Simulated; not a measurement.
# 2H-TaOSe monolayer in a perpendicular field

Wanted: the out-of-plane response of the 2H-TaOSe monolayer. A positive field points along +c.

Main program and level: unnamed code; plane-wave DFT, PBE-D3(BJ), built-in PAW.

## (1) Starting point

The cell holds 3 atoms: 1 Se, 1 Ta and 1 O. Cell: a = 3.247 Å, b = 3.247 Å, c = 37.382 Å, α = 90.0°, β = 90.0°, γ = 120.0°. Vacuum lies along c.

## (2) Relaxing the slab

The starting cell is a guess, so the in-plane lattice and the atoms are relaxed first, with the slab cut off from its images along the normal.

The input, input.yaml:

```yaml
crystal:
  lattice:
    - [3.24706, 0.0, 0.0]
    - [-1.62353, 2.8120364476, 0.0]
    - [0.0, 0.0, 37.3822861524]
  atoms:
    - { symbol: Se, position: [0.3333333333, 0.6666666667, 0.4574359078] }
    - { symbol: Ta, position: [0.0, 0.0, 0.5112574585], spin: 1.0 }
    - { symbol: O, position: [0.3333333333, 0.6666666667, 0.5425640922] }
  periodic: [true, true, false]
magnetization:
  spin_polarized: true
kpoints:
  mp_grid: { grid: [12, 12, 1] }
hamiltonian:
  xc: pbe
  dispersion: d3bj
scf:
  occupations: { method: fermi_dirac, width: 0.05 }
  convergence: { dr2_threshold: 1.0e-09 }
relax:
  f_tol: 0.004
  max_steps: 90
  cell: {}
output:
  write_potential: true
  write_density: true
  volumetric_format: npy
```

Started as:

```sh
> dft run input.yaml --threads 2 --pin off --max-ram 3072MiB --backend cpu --events-out ev --progress --plain --runs-dir out
```

Numbers of over 12 decimals in the logs are rounded to 6 here.

The log of the run:

```text
Warning: relax.cell: scf.convergence.dr2_threshold = 1e-9 eV is looser than the 1.72639347293e-10 eV advised for a relaxation that steers and ends on the stress (1e-10 eV for each atom of the cell: 3, times the square of relax.cell.stress_2d_tol = 0.05 N/m over 13.2 Å (the atoms' height at the walk's start and 5 Å past either face), 3.793e-2 GPa, over a crystal's default 0.05). What an SCF threshold leaves in a stress goes as its square root, and in the free energy as the threshold itself, and one threshold admits the most on a small cell: [figures from the program's tests cut] Set scf.convergence.dr2_threshold to 1.72639347293e-10 eV or tighter. [rest of the remark cut]
Engine: dft, x86_64-unknown-linux-gnu
Pseudopotentials: kind: paw
Pseudopotential: Se, paw, valence charge 16, recommended cutoff 420 eV (normal), Se.paw
Pseudopotential: Ta, paw, valence charge 13, recommended cutoff 420 eV (normal), Ta.paw
Pseudopotential: O, paw, valence charge 6, recommended cutoff 420 eV (normal), O.paw
Functional definition: PBE
  parameter kappa = 0.804
  parameter beta = 0.066725
  exchange = pbe_x(kappa = kappa, mu = beta*pi^2/3)
  correlation = pbe_c(beta = beta)
Crystal: 3 atoms, lattice volume = 341.332 Å³
Basis set: ecut = 420 eV, 6821 PW (Γ), exchange–correlation on 48×48×500 points (8 copies of the dense FFT grid, shifted against one another)
Bands: 22, of which v1, the nominal top of the filled ones, is band 18 counted from 1 (17 counted from 0)
Symmetry: 6 space group operations
Space group: P3m1 (ITA 156), of the structure as read, at distance tolerance 7.0e-5 Å
Magnetic group: BNS 156.49 (UNI 1279), of the structure as read, at distance tolerance 7.0e-5 Å
k-points: 19 of 144 (time reversal used)
Non-local potential: Se, projectors of the file, l = 0: 2, l = 1: 2, l = 2: 3, l = 3: 1
Non-local potential: Ta, projectors of the file, l = 0: 3, l = 1: 2, l = 2: 2, l = 3: 1
Non-local potential: O, projectors of the file, l = 0: 2, l = 1: 2, l = 2: 1
PAW form: soft (Blöchl's): semilocal exchange-correlation on the pseudo side does not see the compensation charge
PAW one-centre angular grid: Se, 590 points (default); XC on 64 Gauss nodes
PAW one-centre angular grid: Ta, 590 points (default); XC on 64 Gauss nodes
PAW one-centre angular grid: O, 110 points (default); XC on 64 Gauss nodes
Initial density: superposition of atomic densities (neutral atoms: chi_scale 0, normalization atom)
Starting moments: Σ|m| = 1 μB on 1 of 3 sites
Initial wavefunctions: pseudopotential atomic-orbital guess
Functional: x = pbe(κ = 0.804, μ = 0.219515), c = pbe(β = 0.066725)
SCF iter   1: F=—  HF=-15972.420540 eV  |F-HF|=—  |Δ(HF+E_count)|=         —  Δρ=2.16e-2 (↑2.16e-2 ↓1.98e-2)  dr2=8.02e0  dr2_m=3.00e-2  M=0.865 μB ∫|m|=0.875 μB  β_m=0.30  ethr=3.10e-3  ⟨swp⟩=14.2  Hψ=6190  notcnv=0
Mixer restart at iter 1: flushing history
preconditioner: auto → LDOS  [metal: Δε(μ)=0.077 eV  Ē_g=8.344 eV  σ=0.050 eV  W_gap=0.36  n_scr=22 (ndim 8)  ℏωp=7.8 eV  f_vac=0.813  D(μ)=1.73/eV (n_scr^D=10)]
spin=Collinear: LDOS preconditioning applied to the charge; magnetization (m = ρ↑ − ρ↓) channel mixes plain (no charge-response kernel on spin).
SCF iter   2: F=—  HF=-15971.300265 eV  |F-HF|=—  |Δ(HF+E_count)|=    1.12e0  Δρ=1.25e-2 (↑1.25e-2 ↓1.11e-2)  dr2=2.91e0  dr2_m=1.55e-2  M=0.844 μB ∫|m|=0.860 μB  β_m=0.50  ethr=3.10e-3  ⟨swp⟩=3.0  Hψ=1805  notcnv=0
SCF iter   3: F=—  HF=-15970.761030 eV  |F-HF|=—  |Δ(HF+E_count)|=   5.39e-1  Δρ=2.62e-3 (↑2.29e-3 ↓2.62e-3)  dr2=4.06e-2  dr2_m=3.11e-3  M=0.771 μB ∫|m|=0.797 μB  β_m=0.57  ethr=3.10e-3  ⟨swp⟩=3.8  Hψ=1892  notcnv=0  defer=1
SCF iter   4: F=—  HF=-15970.796412 eV  |F-HF|=—  |Δ(HF+E_count)|=         —  Δρ=1.25e-3 (↑1.25e-3 ↓1.19e-3)  dr2=1.49e-2  dr2_m=2.23e-3  M=0.742 μB ∫|m|=0.757 μB  β_m=0.57  ethr=1.16e-4  ⟨swp⟩=3.3  Hψ=2293  notcnv=0
SCF iter   5: F=—  HF=-15970.800168 eV  |F-HF|=—  |Δ(HF+E_count)|=   3.76e-3  Δρ=5.72e-4 (↑5.72e-4 ↓5.63e-4)  dr2=9.72e-4  dr2_m=6.82e-4  M=0.742 μB ∫|m|=0.756 μB  β_m=0.73  ethr=4.25e-5  ⟨swp⟩=3.2  Hψ=1428  notcnv=0
SCF iter   6: F=—  HF=-15970.801642 eV  |F-HF|=—  |Δ(HF+E_count)|=   1.47e-3  Δρ=2.59e-4 (↑2.59e-4 ↓1.99e-4)  dr2=1.84e-3  dr2_m=1.17e-4  M=0.743 μB ∫|m|=0.755 μB  β_m=0.73  ethr=2.78e-6  ⟨swp⟩=3.8  Hψ=1872  notcnv=0
SCF iter   7: F=—  HF=-15970.801637 eV  |F-HF|=—  |Δ(HF+E_count)|=   4.28e-6  Δρ=9.08e-5 (↑7.38e-5 ↓9.08e-5)  dr2=2.38e-5  dr2_m=1.66e-5  M=0.744 μB ∫|m|=0.756 μB  β_m=0.84  ethr=2.78e-6  ⟨swp⟩=2.8  Hψ=1204  notcnv=0
SCF iter   8: F=—  HF=-15970.801694 eV  |F-HF|=—  |Δ(HF+E_count)|=   5.71e-5  Δρ=2.28e-5 (↑2.28e-5 ↓1.80e-5)  dr2=6.32e-6  dr2_m=7.16e-7  M=0.745 μB ∫|m|=0.756 μB  β_m=0.77  ethr=6.81e-8  ⟨swp⟩=3.8  Hψ=1941  notcnv=0
SCF iter   9: F=—  HF=-15970.801696 eV  |F-HF|=—  |Δ(HF+E_count)|=   1.36e-6  Δρ=6.50e-6 (↑6.50e-6 ↓4.81e-6)  dr2=8.95e-8  dr2_m=7.55e-8  M=0.745 μB ∫|m|=0.756 μB  β_m=0.87  ethr=1.81e-8  ⟨swp⟩=3.5  Hψ=1743  notcnv=0
SCF iter  10: F=—  HF=-15970.801696 eV  |F-HF|=—  |Δ(HF+E_count)|=   5.53e-7  Δρ=1.78e-6 (↑1.21e-6 ↓1.78e-6)  dr2=3.18e-8  dr2_m=4.16e-9  M=0.745 μB ∫|m|=0.757 μB  β_m=0.82  ethr=2.56e-10  ⟨swp⟩=3.6  Hψ=1926  notcnv=0
SCF iter  11: F=—  HF=-15970.801696 eV  |F-HF|=—  |Δ(HF+E_count)|=   4.05e-8  Δρ=6.82e-7 (↑6.82e-7 ↓5.55e-7)  dr2=1.02e-9  dr2_m=8.78e-10  M=0.745 μB ∫|m|=0.757 μB  β_m=0.80  ethr=9.10e-11  ⟨swp⟩=3.0  Hψ=1729  notcnv=0
SCF iter  12: F=-15970.801696 eV  HF=-15970.801696 eV  |F-HF|=6.90e-9  |Δ(HF+E_count)|=   2.09e-8  Δρ=3.07e-7 (↑1.71e-7 ↓3.07e-7)  dr2=8.31e-10  dr2_m=1.49e-10  M=0.745 μB ∫|m|=0.757 μB  ethr=2.86e-12  ⟨swp⟩=9.3  Hψ=6820  notcnv=0
SCF 1 converged in 12 iterations: F = -15970.801696 eV  dr2 = 8.31e-10
  greatest PAW one-centre occupation: 1.000 electrons in one spin orbital (limit 2), on the Se atom at site 0 (counted from 0), in its partial waves of l = 2
relax step   1: F+E_penalty+E_count = -15970.80169637 eV  Δ(F+E_penalty+E_count) = +0.000e0 eV  max|allowed force component| = 2.783e0 eV/Å  Δτ_max = 0.0000 Å  P = -7.330 N/m  Ω = 341.332 Å³  fix = [c, alpha, beta]  reactions: c -0.000 N/m  (12 SCF iters, accepted)
Crystal: 3 atoms, lattice volume = 338.211 Å³
Basis set: ecut = 420 eV, 6725 PW (Γ), exchange–correlation on 48×48×500 points (8 copies of the dense FFT grid, shifted against one another)
Initial density: handed on by an earlier stage of this run
Starting moments: Σ|m| = 1 μB on 1 of 3 sites; this step starts from the density that it was given
Initial wavefunctions: those handed on with the density
[...]
SCF iter   9: F=-15971.378438 eV  HF=-15971.378438 eV  |F-HF|=1.89e-8  |Δ(HF+E_count)|=   2.53e-8  Δρ=2.09e-7 (↑2.09e-7 ↓1.83e-7)  dr2=1.78e-10  dr2_m=5.99e-11  M=0.617 μB ∫|m|=0.625 μB  ethr=2.86e-12  ⟨swp⟩=10.6  Hψ=7144  notcnv=0
SCF 3 converged in 9 iterations: F = -15971.378438 eV  dr2 = 1.78e-10
relax step   3: F+E_penalty+E_count = -15971.37843774 eV  Δ(F+E_penalty+E_count) = -4.048e-2 eV  max|allowed force component| = 8.346e-2 eV/Å  Δτ_max = 0.0243 Å  P = +0.009 N/m  Ω = 329.911 Å³  energy of the carried Pulay correction = +2.870e-3 eV  fix = [c, alpha, beta]  reactions: c +0.000 N/m  (9 SCF iters, accepted)
[...]
relax step   4: F+E_penalty+E_count = -15971.37857418 eV  Δ(F+E_penalty+E_count) = -1.364e-4 eV  max|allowed force component| = 1.621e-2 eV/Å  Δτ_max = 0.0051 Å  P = +0.001 N/m  Ω = 330.353 Å³  energy of the carried Pulay correction = +2.757e-3 eV  fix = [c, alpha, beta]  reactions: c +0.000 N/m  (8 SCF iters, accepted)
[...]
relax step   5: F+E_penalty+E_count = -15971.37860205 eV  Δ(F+E_penalty+E_count) = -2.787e-5 eV  max|allowed force component| = 5.987e-4 eV/Å  Δτ_max = 0.0009 Å  P = -0.001 N/m  Ω = 330.285 Å³  energy of the carried Pulay correction = +2.774e-3 eV  fix = [c, alpha, beta]  reactions: c -0.000 N/m  (6 SCF iters, accepted)
[...]
relax step   6: F+E_penalty+E_count = -15971.37636578 eV  Δ(F+E_penalty+E_count) = +2.236e-3 eV  max|allowed force component| = 5.857e-4 eV/Å  Δτ_max = 0.0000 Å  P = -0.055 N/m  Ω = 330.285 Å³  fix = [c, alpha, beta]  reactions: c -0.000 N/m  stress off target by 5.48e-2 N/m on what of the cell is left free  SCF on the basis re-selected at this cell (its energy is not comparable with the rows above)  (6 SCF iters)
[...]
relax step   7: F+E_penalty+E_count = -15971.37642264 eV  Δ(F+E_penalty+E_count) = -5.687e-5 eV  max|allowed force component| = 1.471e-3 eV/Å  Δτ_max = 0.0003 Å  P = +0.007 N/m  Ω = 330.093 Å³  energy of the carried Pulay correction = +4.923e-5 eV  fix = [c, alpha, beta]  reactions: c +0.000 N/m  (7 SCF iters, accepted)
iter 1 solved again at ethr=1.14e-7 eV; its pass at ethr=3.10e-3 eV (dr2=4.01e-5 eV) is discarded
SCF iter   1: F=—  HF=-15971.376479 eV  |F-HF|=—  |Δ(HF+E_count)|=         —  Δρ=8.27e-7 (↑8.27e-7 ↓8.04e-7)  dr2=2.51e-9  dr2_m=1.87e-11  M=0.611 μB ∫|m|=0.619 μB  β_m=0.65  ethr=1.14e-7  ⟨swp⟩=7.2  Hψ=10658  notcnv=0
eigensolver tolerance schedule: the retry pair's looser diagonalisation over-reported the residual by 15991.69 of it (diagonalisation noise at 1.44 of the residual, at the tolerance the schedule requests for it); recorded, not acted on — ethr = c·dr2/N_el stays at c = 1.0e-1
preconditioner: auto → LDOS  [metal: Δε(μ)=0.058 eV  Ē_g=10.091 eV  σ=0.050 eV  W_gap=0.27  n_scr=18 (ndim 8)  ℏωp=8.4 eV  f_vac=0.829  D(μ)=1.87/eV (n_scr^D=12)]
spin=Collinear: LDOS preconditioning applied to the charge; magnetization (m = ρ↑ − ρ↓) channel mixes plain (no charge-response kernel on spin).
SCF iter   2: F=—  HF=-15971.376367 eV  |F-HF|=—  |Δ(HF+E_count)|=   1.12e-4  Δρ=3.68e-7 (↑3.68e-7 ↓3.67e-7)  dr2=2.02e-9  dr2_m=7.93e-12  M=0.611 μB ∫|m|=0.619 μB  β_m=0.41  ethr=7.16e-12  ⟨swp⟩=6.2  Hψ=3259  notcnv=0
SCF iter   3: F=—  HF=-15971.376367 eV  |F-HF|=—  |Δ(HF+E_count)|=   3.19e-9  Δρ=2.57e-7 (↑2.57e-7 ↓2.56e-7)  dr2=2.96e-10  dr2_m=3.94e-12  M=0.611 μB ∫|m|=0.619 μB  β_m=0.70  ethr=5.76e-12  ⟨swp⟩=2.8  Hψ=1189  notcnv=0
SCF iter   4: F=-15971.376367 eV  HF=-15971.376367 eV  |F-HF|=5.49e-10  |Δ(HF+E_count)|=  1.31e-10  Δρ=5.46e-8 (↑5.34e-8 ↓5.46e-8)  dr2=5.37e-11  dr2_m=2.21e-13  M=0.611 μB ∫|m|=0.619 μB  ethr=1.00e-12  ⟨swp⟩=12.7  Hψ=7071  notcnv=0
SCF 8 converged in 4 iterations: F = -15971.376367 eV  dr2 = 5.37e-11
relax step   8: F+E_penalty+E_count = -15971.37636705 eV  Δ(F+E_penalty+E_count) = +5.559e-5 eV  max|allowed force component| = 1.471e-3 eV/Å  Δτ_max = 0.0000 Å  P = +0.007 N/m  Ω = 330.093 Å³  fix = [c, alpha, beta]  reactions: c +0.000 N/m  stress off target by 6.77e-3 N/m on what of the cell is left free  SCF on the basis re-selected at this cell (its energy is not comparable with the rows above)  (4 SCF iters)
basis re-selected at this cell: Δ(F+E_penalty+E_count) = +5.559e-5 eV, ΔP = -0.001 N/m vs the last step (what re-selecting the basis moved, of the pressure what is left beyond the Pulay correction that the steps carried, after the strain that the cell walked since its last selection, with what the two solves' SCF thresholds leave and, on support functions, any second-order correction that the steps lacked; it is no m [...]
WARN: The output density's exchange-correlation potential varies sharply where the density is thin. Do not read a vacuum level from v_tot or v_xc, or from such a field of the output density. On a cell that repeats whose density bears no net charge and no dipole along the vacuum's axis use v_es (v_loc + v_h of the components); under efield.dipole_correction with no amplitude use v_es + v_field, which holds any externa [...]
SCF converged after 4 iterations
Magnetization: 0.6112 μB (17.8056 up, 17.1944 down)
Absolute magnetization: 0.6192 μB (∫|ρ↑−ρ↓|, with the PAW one-centre terms)
Spin contamination: 0.0023 ħ² per cell (⟨S²⟩ above its minimum at these occupations)
Per-site moments (μB) at R_I (Å): [(0.016454, 1.066647), (0.184964, 0.871080), (0.069051, 0.871080)]
Free energy (F): -15971.376367 eV
Harris-Foulkes:  -15971.376367 eV  (|F-HF|=5.49e-10)
Internal energy: -15971.360914 eV  (E = F + TS)
E sigma→0 (E₀):  -15971.368640 eV
Entropy (-TS):   -0.015453 eV (-5.151 meV/atom)
Fermi energy:    -5.200070 eV
--- Per-component energies (eV) ---
  E_band       = -1118.793726
  E_kinetic    = 659.943421
  E_local      = -102872.898039  (includes V_loc(G=0)·N_el)
  E_nonlocal   = -533.763805
  E_hartree    = 50976.991465
  E_xc         = -396.938122
  E_vxc        = -396.975561  (∫ρ·V_xc dr)
  E_paw        = -10465.483660  (= ΣΔE_a)
  E_vpaw       = 70.915082  (= ΣTr[D̂ρ^β])
  E_aug_tail   = 0.002063  (compensation charges beyond the density's cutoff)
  E_ewald      = 46661.478446
  E_disp       = -0.692682  (pairwise vdW)
  E_smearing   = -0.015453  (= −TS)
  E_closure    = -0.000000  (closes the sum)
  Σ components = -15971.376367   (vs F -15971.376367, Δ=0.00e0)
--- Forces (eV/Å), atoms counted from 1 ---
  atom   1  Se     0.00000000    -0.00000000    -0.00146929
  atom   2  Ta     0.00000000    -0.00000000     0.00128174
  atom   3  O      0.00000000    -0.00000000     0.00019223
  max |Σ_I F_I| component: 4.68e-6 eV/Å
--- 2D stress c σ (N/m, compression-positive) ---
        0.006771       0.000000       0.000000
        0.000000       0.006771       0.000000
        0.000000       0.000000       0.000000
  P = ½ c Tr σ = 0.0068 N/m
--- Band table (eV; the first three rows and the last of 38) ---
  k-point 0 ↑: bands = [... 14 lower, -8.3454, -5.9748, -5.9748, -4.3097, -2.0477, -1.7495, -1.7495, -1.7016]
  k-point 1 ↑: bands = [... 14 lower, -8.2467, -6.3824, -6.0742, -4.3607, -2.2389, -2.0463, -1.8738, -1.4584]
  k-point 2 ↑: bands = [... 14 lower, -8.0977, -7.2617, -6.2818, -4.7908, -2.5510, -2.0225, -1.9622, -1.0016]
  k-point 18 ↓: bands = [... 14 lower, -9.7258, -9.0552, -7.3820, -5.0201, -2.7700, -1.4830, -0.2579, -0.1296]
  the weakly bound empty levels are not read free of the cell's end (no_gap_told)
--- Relaxed structure (6 steps of the walk, 6 accepted, 2 SCFs on fresh bases) ---
  F+E_penalty+E_count = -15971.37636705 eV   max|allowed force component| = 1.471e-3 eV/Å   (the final SCF, on the basis selected at the relaxed cell)
  cell:  # Å, volume = 330.0926 Å³
    - [3.193153, -1.994976030834693e-18, 0]
    - [-1.596576, 2.765351, 0]
    - [0, 0, 37.3822861524]
  atoms:
    - { symbol: Se, position: [0.333333, 0.666667, 0.462233] }
    - { symbol: Ta, position: [-2.21504851285277e-19, -3.7007434155248937e-17, 0.510738] }
    - { symbol: O, position: [0.333333, 0.666667, 0.538286] }
```

Wall time 96 s (2 threads of Intel Xeon at 2.60GHz (Ice Lake), shared host); peak memory 0.76 GiB.

Relaxation path:

```
step  energy less that of the first step (eV)  largest force component (eV/Å)  volume (Å³)
   1                                   0.0000                          2.7826       341.33
   2                                  -0.5363                          1.0752       338.21
   3                                  -0.5767                          0.0835       329.91
   4                                  -0.5769                          0.0162       330.35
   5                                  -0.5769                          0.0006       330.29
  6*                                  -0.5747                          0.0006       330.29
   7                                  -0.5747                          0.0015       330.09
  8*                                  -0.5747                          0.0015       330.09
```

Relaxation steps marked * repeat the geometry before them on a plane-wave basis chosen anew for their cell, so energy and pressure can jump there.

Forces are held to the 6 operations that the run works with; a distortion that breaks them can't arise in this run.

```
cell as run  before  after  change
      a (Å)   3.247  3.193  -1.7 %
      b (Å)   3.247  3.193  -1.7 %
```

The atoms that moved most (Å, along periodic axes as changes of fractional coordinates times the final cell, across vacuum about the mean position):

```
atom     dx     dy      dz  length
 Se1  0.000  0.000   0.179   0.179
  O3  0.000  0.000  -0.160   0.160
 Ta2  0.000  0.000  -0.019   0.019
```

Final coordinates:

```cif
data_structure
_symmetry_space_group_name_H-M 'P 1'
_symmetry_Int_Tables_number 1
_cell_length_a 3.1932
_cell_length_b 3.1932
_cell_length_c 37.3823
_cell_angle_alpha 90.000
_cell_angle_beta 90.000
_cell_angle_gamma 120.000
_cell_volume 330.09
loop_
_atom_site_label
_atom_site_type_symbol
_atom_site_fract_x
_atom_site_fract_y
_atom_site_fract_z
_atom_site_occupancy
Se1 Se 0.33333 0.66667 0.46223 1
Ta2 Ta 0.00000 0.00000 0.51074 1
O3 O 0.33333 0.66667 0.53829 1
```

Numbers from this step:

* energy at zero smearing: -15971.3686 eV
* total moment: 0.6112 μB
* site moments: 0.01645, 0.1850, 0.06905 μB

Site moment by atom:

```
atom  site moment (μB)
 Se1             0.016
 Ta2             0.185
  O3             0.069
```

The lattice constant a goes from 3.247 to 3.193 Å.

(Part 1 of 2 ends here.)

[Logs are printed without paths, hosts, clocks, repeated set-up lines and the standing remarks that a program may print on its own settings, such as how far it seeks lower states.]

[Hosts, paths, dates, database ids (printed as entryN), source tags and the programs' standing remarks are cut or masked in the printed files.]

[Maps of the electrostatic potential energy from the program leave out the sawtooth potential of an applied field or a dipole correction, so their vacuum need not be flat; planar profiles and work functions include it.]
